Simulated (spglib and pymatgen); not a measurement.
Simulated powder pattern, Cu Kα, λ = 1.54184 Å (kinematic, ideal powder, no thermal factors, no anomalous dispersion; the 14 strongest lines at most, above 1 %, up to 2θ = 90°):

```json
[
 {"2θ (°)": "16.55", "I/Imax (%)": "11"},
 {"2θ (°)": "23.63", "I/Imax (%)": "26"},
 {"2θ (°)": "33.45", "I/Imax (%)": "23"},
 {"2θ (°)": "33.56", "I/Imax (%)": "41"},
 {"2θ (°)": "35.75", "I/Imax (%)": "100"},
 {"2θ (°)": "45.10", "I/Imax (%)": "38"},
 {"2θ (°)": "48.12", "I/Imax (%)": "9.1"},
 {"2θ (°)": "57.30", "I/Imax (%)": "19"},
 {"2θ (°)": "57.37", "I/Imax (%)": "17"},
 {"2θ (°)": "61.30", "I/Imax (%)": "26"},
 {"2θ (°)": "65.68", "I/Imax (%)": "12"},
 {"2θ (°)": "75.75", "I/Imax (%)": "8.2"},
 {"2θ (°)": "77.10", "I/Imax (%)": "20"},
 {"2θ (°)": "87.52", "I/Imax (%)": "10"}
]
```

**Question.** Which structure gives this pattern?
A) Sm(PRu)2, I4/mmm (No. 139), a = b = 4.0510 Å, c = 9.7548 Å, α = β = γ = 90.00°
B) Pr(PRu)2, I4/mmm (No. 139), a = b = 4.0206 Å, c = 10.7148 Å, α = β = γ = 90.00°
C) PRuS, P2₁/c (No. 14), a = 5.7440 Å, b = 5.7721 Å, c = 5.8111 Å, α = γ = 90.00°, β = 110.60°
D) Pr(GeRu)2, I4/mmm (No. 139), a = b = 4.2837 Å, c = 10.0768 Å, α = β = γ = 90.00°

**Answer.** B, Pr(PRu)2, I4/mmm (No. 139), a = b = 4.0206 Å, c = 10.7148 Å, α = β = γ = 90.00°

Other candidates: Sm(PRu)2, DFT-relaxed, Materials Project mp-12059; PRuS, DFT-relaxed, Materials Project mp-1095584; Pr(GeRu)2, DFT-relaxed, Materials Project mp-569607.

Coordinates from mp-570236 of the Materials Project (computed, not measured). Analysis: spglib and pymatgen, 0.01 Å.
